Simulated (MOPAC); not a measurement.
Job for MOPAC: AM1 on AlF-, 2S+1 = 2, a spin state set in the input, which need not be the lowest, a point of a bond scan (R = 1.612 Å). Charge -1.

```
AM1 1SCF PRECISE CHARGE=-1 UHF MS=0.5 THREADS=1
AlF

F      0.00000000 1     0.00000000 1     0.00000000 1
Al     0.00000000 1     0.00000000 1     1.61159400 1
```

The log:

```
*******************************************************************************
 **                                                                           **
 **                              MOPAC v23.2.5                                **
 **                                                                           **
 *******************************************************************************
 ** MOPAC's Digital Object Identifier: https://doi.org/10.5281/zenodo.6511958 **
 **                                                                           **
 ** Please cite the open-source release paper for use of this MOPAC version:  **
 ** J. E. Moussa and J. J. P. Stewart (2026)                                  **
 ** MOPAC: An open-source semiempirical molecular orbital program             **
 ** J. Open Source Softw., 11(119), 8025, https://doi.org/10.21105/joss.08025 **
 *******************************************************************************

                              AM1 CALCULATION RESULTS

 *******************************************************************************
 *  AM1        - The AM1 Hamiltonian to be used
 *  UHF        - UNRESTRICTED HARTREE-FOCK CALCULATION
 *
 *
 *
 *                 CHARGE ON SYSTEM = -1
 *
 *
 *
 *  MS=        - IN MECI, MAGNETIC COMPONENT OF SPIN =  0.5
 *  PRECISE    - TIGHTER CRITERIA TO BE USED
 *  1SCF       - DO 1 SCF AND THEN STOP
 *  THREADS=1  - MULTI-THREADING NOT USED
 *  T=         - A TIME OF 172800.0 SECONDS REQUESTED
 *  DUMP=N     - RESTART FILE WRITTEN EVERY 7200.0 SECONDS REQUESTED
 *******************************************************************************
AM1 1SCF PRECISE CHARGE=-1 UHF MS=0.5 THREADS=1
 AlF

   ATOM   CHEMICAL          X               Y               Z
  NUMBER   SYMBOL      (ANGSTROMS)     (ANGSTROMS)     (ANGSTROMS)

     1       F          0.00000000  *   0.00000000  *   0.00000000  *
     2      Al          0.00000000  *   0.00000000  *   1.61159400  *



          CARTESIAN COORDINATES

    NO.       ATOM           X           Y           Z

     1         F          0.0000      0.0000      0.0000
     2        Al          0.0000      0.0000      1.6116

  F: (AM1): M.J.S. DEWAR AND E. G. ZOEBISCH, THEOCHEM, 180, 1 (1988).
 Al: (AM1): M. J. S. Dewar, A. J. Holder, Organometallics, 9, 508-511 (1990).

           Empirical Formula: F Al  =     2 atoms



      MOLECULAR POINT GROUP   :   C*v


          UHF CALCULATION, NO. OF ALPHA ELECTRONS =    6
                           NO. OF BETA  ELECTRONS =    5

 -------------------------------------------------------------------------------
 AM1 1SCF PRECISE CHARGE=-1 UHF MS=0.5 THREADS=1
 AlF



     1SCF WAS SPECIFIED, SO BFGS WAS NOT USED
     SCF FIELD WAS ACHIEVED


                              AM1 CALCULATION
                                                       MOPAC v23.2.5 Linux




          FINAL HEAT OF FORMATION =        -78.28547 KCAL/MOL =    -327.54640 KJ/MOL


          COSMO AREA              =         79.14 SQUARE ANGSTROMS
          COSMO VOLUME            =         64.91 CUBIC ANGSTROMS

          IONIZATION POTENTIAL    =          0.206129 EV
          ALPHA SOMO LUMO (EV)    =         -0.206  5.147
          BETA  SOMO LUMO (EV)    =         -2.634  5.399
          NO. OF ALPHA ELECTRONS  =          6
          NO. OF BETA  ELECTRONS  =          5
          MOLECULAR WEIGHT        =         45.9799         POINT GROUP:  C*v

          MOLECULAR DIMENSIONS (Angstroms)

            Atom       Atom       Distance
           Al     2    F     1     1.61159
           Al     2    F     1     0.00000
            F     1   Al     2     0.00000


          SCF CALCULATIONS        =          1





   ATOM   CHEMICAL          X               Y               Z
  NUMBER   SYMBOL      (ANGSTROMS)     (ANGSTROMS)     (ANGSTROMS)

     1       F          0.00000000  *   0.00000000  *   0.00000000  *
     2      Al          0.00000000  *   0.00000000  *   1.61159400  *

                             CARTESIAN COORDINATES

   1    F        0.000000000     0.000000000     0.000000000
   2   Al        0.000000000     0.000000000     1.611594000


           Empirical Formula: F Al  =     2 atoms



      MOLECULAR POINT GROUP   :   C*v


          ALPHA EIGENVALUES
 -41.60506  -9.59801  -8.93668  -8.37408  -3.15974  -0.20613   5.14689   9.00476


           BETA EIGENVALUES
 -41.28963  -9.45772  -8.33048  -8.15575  -2.63422   5.39872   5.88562   9.37452


              NET ATOMIC CHARGES AND DIPOLE CONTRIBUTIONS

  ATOM NO.   TYPE          CHARGE      No. of ELECS.   s-Pop       p-Pop
    1          F          -0.321736        7.3217     1.86184     5.45989
    2         Al          -0.678264        3.6783     1.75901     1.91925
 DIPOLE           X         Y         Z       TOTAL
 POINT-CHG.     0.000     0.000    -0.708     0.708
 HYBRID        -0.000     0.000    -3.659     3.659
 SUM           -0.000     0.000    -4.367     4.367


          ATOMIC ORBITAL ELECTRON POPULATIONS

     Atom    s        px        py        pz
    1  F   1.86184   1.91756   1.81434   1.72799
    2 Al   1.75901   1.08244   0.18566   0.65116


                    (SZ)    =    0.500000
                    (S**2)  =    0.750583


          ATOMIC ORBITAL SPIN POPULATIONS

    Atom   Total    s     px     py     pz
         Atomic
    1  F  0.0749  0.002  0.082 -0.005 -0.004
    2 Al  0.9251  0.014  0.918  0.005 -0.012

 **********************
 *                    *
 * JOB ENDED NORMALLY *
 *                    *
 **********************




 == MOPAC DONE ==
```

The run finished.

Cost: very roughly 0.020 core-seconds.
